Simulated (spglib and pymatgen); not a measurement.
# HoAlCu in P-62m

```cif
data_Al3Cu3Ho3
_chemical_formula_sum 'Ho3 Al3 Cu3'
_space_group_name_H-M_alt 'P-62m'
_space_group_IT_number 189
_space_group_name_Hall 'P -6 -2'
_cell_length_a 6.96770
_cell_length_b 6.96770
_cell_length_c 3.98325
_cell_angle_alpha 90.000
_cell_angle_beta 90.000
_cell_angle_gamma 120.000
loop_
_atom_site_label
_atom_site_type_symbol
_atom_site_symmetry_multiplicity
_atom_site_Wyckoff_symbol
_atom_site_fract_x
_atom_site_fract_y
_atom_site_fract_z
_atom_site_occupancy
Ho1 Ho 3 g 0.41514 0.41514 0.50000 1
Al1 Al 3 f 0.00000 0.23346 0.00000 1
Cu1 Cu 1 b 0.00000 0.00000 0.50000 1
Cu2 Cu 2 c 0.33333 0.66667 0.00000 1
```

Question: Describe the stacking of atomic layers parallel to (100) and the surface mesh of an ideal cut.

Answer: Surface mesh 3.983 Å × 6.968 Å, angle 90.0°, area 27.75 Å². The stacking repeats (up to a lateral shift) every 6.034 Å. Layers (atoms within 0.1 Å grouped), per mesh:

| layer | height (Å) | atoms | gap to next (Å) |
|---|---|---|---|
| 1 | 0.00 | Ho Al Cu | 1.41 |
| 2 | 1.41 | Al | 0.60 |
| 3 | 2.01 | Cu | 0.49 |
| 4 | 2.51 | Ho | 1.02 |
| 5 | 3.53 | Ho | 0.49 |
| 6 | 4.02 | Cu | 0.60 |
| 7 | 4.63 | Al | 1.41 |

Coordinates from mp-1078489 of the Materials Project (computed, not measured). Analysis: spglib and pymatgen, 0.01 Å.
